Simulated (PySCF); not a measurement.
Gas-phase reaction: 6 SiH₃Cl = c-Si₃H₆ + 3 SiH₄ + 3 Cl₂

Energies from PySCF (xtb for GFN2), thermal terms from the rigid-rotor harmonic-oscillator model, ideal gas at 1 bar. † marks an energy on the PBE0/def2-TZVP geometry and frequencies; other levels use their own. MP2 and CCSD(T) freeze the core. 6-31G* has spherical d functions here. All species are closed-shell singlets. c-Si₃H₆: computed as isolated molecules; such fragments, hydroxides, amides, oligomers or adducts are transient or little studied in the gas. MP2 isn't extrapolated to the basis-set limit. CCSD(T) isn't extrapolated to the basis-set limit.

```json
[
 {"level": "CCSD(T)/def2-TZVPP†", "ΔH°(298 K), kJ": "?"},
 {"level": "GFN2-xTB", "ΔH°(298 K), kJ": "1212"},
 {"level": "HF/6-31G*", "ΔH°(298 K), kJ": "?"},
 {"level": "HF/def2-TZVP†", "ΔH°(298 K), kJ": "?"},
 {"level": "M06-2X/def2-TZVP†", "ΔH°(298 K), kJ": "1201"},
 {"level": "MP2/def2-SVP†", "ΔH°(298 K), kJ": "1245"},
 {"level": "MP2/def2-TZVPP†", "ΔH°(298 K), kJ": "1252"},
 {"level": "PBE/def2-SVP", "ΔH°(298 K), kJ": "1083"},
 {"level": "PBE0/def2-TZVP", "ΔH°(298 K), kJ": "?"},
 {"level": "ωB97M-V/def2-TZVP†", "ΔH°(298 K), kJ": "1189"}
]
```

Q: What belongs in the gaps?

A: 
- CCSD(T)/def2-TZVPP†, ΔH°(298 K), kJ: 1183
- HF/6-31G*, ΔH°(298 K), kJ: 1307
- HF/def2-TZVP†, ΔH°(298 K), kJ: 1294
- PBE0/def2-TZVP, ΔH°(298 K), kJ: 1140
